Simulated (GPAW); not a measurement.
Band structure of BaMg₂As₂ (P1, 5 atoms in the cell).

```xyz
5
Lattice="4.4930 0.0000 0.0000 -2.2465 3.8910 0.0000 0.0000 0.0000 7.7701" Properties=species:S:1:pos:R:3 pbc="T T T"
Ba     0.0053    -0.0394    -0.0371
Mg     2.2745     1.3299     2.9230
Mg     0.0051     2.5921     4.8642
As     2.2071     1.2603     5.6268
As     0.0010     2.6392     2.1633
```

Method of the run: PBEsol, GPAW PAW datasets PBEsol (made by gpaw-setup) (plane waves; GPAW 25.7.0).

Settings: mode = pw; ecut = 800 eV; xc = PBEsol; kpts = 4 4 2; mesh shift (steps) = 0 0 0; occupations.name = fermi-dirac; occupations.width = 0.05 eV; nbands = -8; convergence.forces = 0.001 eV/Å; convergence.bands = -6; symmetry.symmorphic = false; symmetry.tolerance = 0.0005; maxiter = 150; bandpath_npoints = 40.

The starting cell comes from a database of computed structures (which also holds hypothetical and non-ambient phases and stackings), without a prior relaxation at this level. Its atoms were displaced at random from the sites of space group no. 164.

Task: Predict the gap along the standard path and the places of the band edges.

Result: The gap along the path is 0.91 eV, from Γ to M; the smallest direct gap on it is 1.28 eV.

Levels in eV from the top of the valence band on the SCF mesh, bands 17 to 24:
```json
[
 {"point": "Γ", "17": "-0.87", "18": "-0.06", "19": "-0.01", "20": "0.00", "21": "1.28", "22": "2.14", "23": "2.35", "24": "3.14"},
 {"point": "M", "17": "-1.41", "18": "-1.35", "19": "-1.26", "20": "-0.93", "21": "0.91", "22": "3.27", "23": "3.43", "24": "4.31"},
 {"point": "K", "17": "-2.75", "18": "-1.15", "19": "-1.14", "20": "-1.07", "21": "3.19", "22": "3.23", "23": "3.33", "24": "3.69"},
 {"point": "A", "17": "-0.65", "18": "-0.59", "19": "-0.45", "20": "-0.41", "21": "1.83", "22": "2.58", "23": "2.92", "24": "2.97"},
 {"point": "L", "17": "-1.82", "18": "-1.58", "19": "-0.47", "20": "-0.43", "21": "1.19", "22": "2.10", "23": "3.05", "24": "3.93"},
 {"point": "H", "17": "-2.30", "18": "-1.86", "19": "-1.29", "20": "-1.20", "21": "2.41", "22": "2.46", "23": "4.06", "24": "4.35"}
]
```
